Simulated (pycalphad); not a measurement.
**Phase fractions of Al-9.899Mn-4.973Mg (wt.%)**

Source of the numbers: pycalphad with the COST 507 light-alloy database (1999); pressure 1 atm. The database dates from 1999; later assessments differ in places, in temperatures and in the compounds included. Amounts are mole fractions of atoms. Diffusion is slow at the low end, where real alloys seldom reach equilibrium.

```json
[
 {"T (K)": "1100", "LIQUID": "1.000", "AL4MN": "-", "AL6MN": "-", "FCC_A1": "-", "ALMG_BETA": "-", "AL12MN": "-"},
 {"T (K)": "1050", "LIQUID": "0.893", "AL4MN": "0.107", "AL6MN": "-", "FCC_A1": "-", "ALMG_BETA": "-", "AL12MN": "-"},
 {"T (K)": "1000", "LIQUID": "0.827", "AL4MN": "0.173", "AL6MN": "-", "FCC_A1": "-", "ALMG_BETA": "-", "AL12MN": "-"},
 {"T (K)": "950", "LIQUID": "0.695", "AL4MN": "-", "AL6MN": "0.305", "FCC_A1": "-", "ALMG_BETA": "-", "AL12MN": "-"},
 {"T (K)": "900", "LIQUID": "0.662", "AL4MN": "-", "AL6MN": "0.338", "FCC_A1": "-", "ALMG_BETA": "-", "AL12MN": "-"},
 {"T (K)": "850", "LIQUID": "0.186", "AL4MN": "-", "AL6MN": "0.349", "FCC_A1": "0.466", "ALMG_BETA": "-", "AL12MN": "-"},
 {"T (K)": "800", "LIQUID": "-", "AL4MN": "-", "AL6MN": "0.353", "FCC_A1": "0.647", "ALMG_BETA": "-", "AL12MN": "-"},
 {"T (K)": "750", "LIQUID": "-", "AL4MN": "-", "AL6MN": "0.355", "FCC_A1": "0.645", "ALMG_BETA": "-", "AL12MN": "-"},
 {"T (K)": "700", "LIQUID": "-", "AL4MN": "-", "AL6MN": "0.356", "FCC_A1": "0.644", "ALMG_BETA": "-", "AL12MN": "-"},
 {"T (K)": "650", "LIQUID": "-", "AL4MN": "-", "AL6MN": "0.356", "FCC_A1": "0.644", "ALMG_BETA": "-", "AL12MN": "-"},
 {"T (K)": "600", "LIQUID": "-", "AL4MN": "-", "AL6MN": "0.356", "FCC_A1": "0.642", "ALMG_BETA": "0.002", "AL12MN": "-"},
 {"T (K)": "550", "LIQUID": "-", "AL4MN": "-", "AL6MN": "0.356", "FCC_A1": "0.596", "ALMG_BETA": "0.048", "AL12MN": "-"},
 {"T (K)": "500", "LIQUID": "-", "AL4MN": "-", "AL6MN": "0.356", "FCC_A1": "0.562", "ALMG_BETA": "0.081", "AL12MN": "-"},
 {"T (K)": "450", "LIQUID": "-", "AL4MN": "-", "AL6MN": "0.356", "FCC_A1": "0.538", "ALMG_BETA": "0.105", "AL12MN": "-"},
 {"T (K)": "400", "LIQUID": "-", "AL4MN": "-", "AL6MN": "-", "FCC_A1": "0.200", "ALMG_BETA": "0.139", "AL12MN": "0.662"},
 {"T (K)": "350", "LIQUID": "-", "AL4MN": "-", "AL6MN": "-", "FCC_A1": "0.195", "ALMG_BETA": "0.143", "AL12MN": "0.662"}
]
```

Database names, with the compositions (at.%) that they take in these runs: AL4MN: Al 80 Mn 20; AL6MN: Al 86 Mn 14; ALMG_BETA: Al 61 Mg 39; AL12MN: Al 92 Mn 8. FCC_A1 is fcc.
